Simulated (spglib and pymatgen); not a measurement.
**Eu(AlSe2)2: one structure**

```yaml
crystal:
  lattice:
    - [3.11151, -5.45373, 0.00000]
    - [3.11151, 5.45373, 0.00000]
    - [0.00000, 0.00000, 10.94082]
  atoms:
    - { symbol: Eu, position: [0.50000, 0.50000, 0.75000] }
    - { symbol: Eu, position: [0.50000, 0.50000, 0.25000] }
    - { symbol: Al, position: [0.76049, 0.24155, 0.50000] }
    - { symbol: Al, position: [0.23951, 0.75845, 0.50000] }
    - { symbol: Al, position: [0.24155, 0.76049, 0.00000] }
    - { symbol: Al, position: [0.75845, 0.23951, 0.00000] }
    - { symbol: Se, position: [0.34852, 0.18180, 0.50000] }
    - { symbol: Se, position: [0.65148, 0.81820, 0.50000] }
    - { symbol: Se, position: [0.18180, 0.34852, 0.00000] }
    - { symbol: Se, position: [0.81820, 0.65148, 0.00000] }
    - { symbol: Se, position: [0.50000, 0.00000, 0.83301] }
    - { symbol: Se, position: [0.50000, 0.00000, 0.16699] }
    - { symbol: Se, position: [0.00000, 0.50000, 0.66699] }
    - { symbol: Se, position: [0.00000, 0.50000, 0.33301] }
```

Q: What is the symmetry of this crystal? Give space group, standard cell and sites.

A: Orthorhombic, point group mmm, Pearson symbol oS28; the primitive cell holds 14 atoms. Sites, in one of the equivalent choices of origin:

Space group Cccm (No. 66); a = 6.2230 Å, b = 10.9075 Å, c = 10.9408 Å, α = 90.00°, β = 90.00°, γ = 90.00°

```csv
atom,site,symmetry,x,y,z
Eu,4b,222,0.0000,0.5000,0.2500
Al,8l,..m,0.0010,0.2405,0.0000
Se,8l,..m,0.2348,0.5834,0.0000
Se,8k,..2,0.2500,0.2500,0.1670
```

Structure: Materials Project mp-1103552, relaxed with DFT. Analysis: spglib and pymatgen, 0.01 Å.
